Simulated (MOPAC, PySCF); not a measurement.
Constitutional and geometric isomers with formula C2H2O2. All species are isolated molecules in the gas phase. One relaxed conformer stands for each flexible species; it need not be the lowest. Strings in code marks are SMILES.

Quantity: electronic energy of isomers of C2H2O2 relative to `O=CC=O` (O–C–C–O torsion 180°), in kJ/mol. Semi-empirical values (MOPAC) are differences of heats of formation.

Level 1: PBE-D3(BJ)/def2-TZVP // r2SCAN-D4/def2-TZVP (PySCF)
Level 2: PBE/6-31G* // r2SCAN-D4/def2-TZVP (PySCF)
Level 3: HF/6-31G* // r2SCAN-D4/def2-TZVP (PySCF)
Level 4: PM3 // r2SCAN-D4/def2-TZVP (MOPAC)

```csv
species,level 1,level 2,level 3,level 4
`O=C=CO`,48.4,71.5,99.4,75.3
`O=C1CO1`,14.03,11.35,68.2,142.8
```
